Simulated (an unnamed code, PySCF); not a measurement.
Reaction (SMILES): [AlH2] (AlH2) → [AlH2] (AlH2) as singlet, charge +1 + e-
Structures are relaxed separately at B3LYP-D3(BJ)/def2-TZVP in the unnamed code. A spin state is the lowest found, not a proven ground state.
Geometry of the first species:
SMILES: [AlH2]
```xyz
3

Al     0.0874     0.0163     0.0646
H     -0.3521    -1.4588    -0.3706
H     -0.7845     1.2463    -0.4697
```
Charge 0, spin multiplicity 2.

Quantity: adiabatic ionisation energy (0 K, with B3LYP-D3(BJ) harmonic zero-point energies from PySCF), in eV. Valence correlation only, unless marked. Open shells are spin-unrestricted. No spin-orbit coupling. No relativistic terms. CBS marks a two-point X^-3 extrapolation of the correlation energy; Hartree-Fock from the larger set (for Q and 5 zeta extrapolated as (X+1)exp(-9√X)).

```
level                            program  adiabatic ionisation energy (eV)
------------------------  --------------  --------------------------------
HF/def2-SVPD                     unnamed                              6.77
PBE/def2-TZVPD                   unnamed                              7.20
revPBE-D3(BJ)/def2-TZVPD  unnamed + dftd3                              7.19
PBE0/def2-SVP                    unnamed                              7.21
PBE0-D4/def2-TZVPD       unnamed + dftd4                              7.23
PBE0/def2-TZVPD                  unnamed                              7.22
r2SCANh-D4/def2-TZVPD    unnamed + dftd4                              7.29
```

Problem. Estimate the value at CCSD(T)/CBS(cc-pV(Q+d)Z,cc-pV(5+d)Z) as computed with the unnamed code.

Solution. 7.10 eV
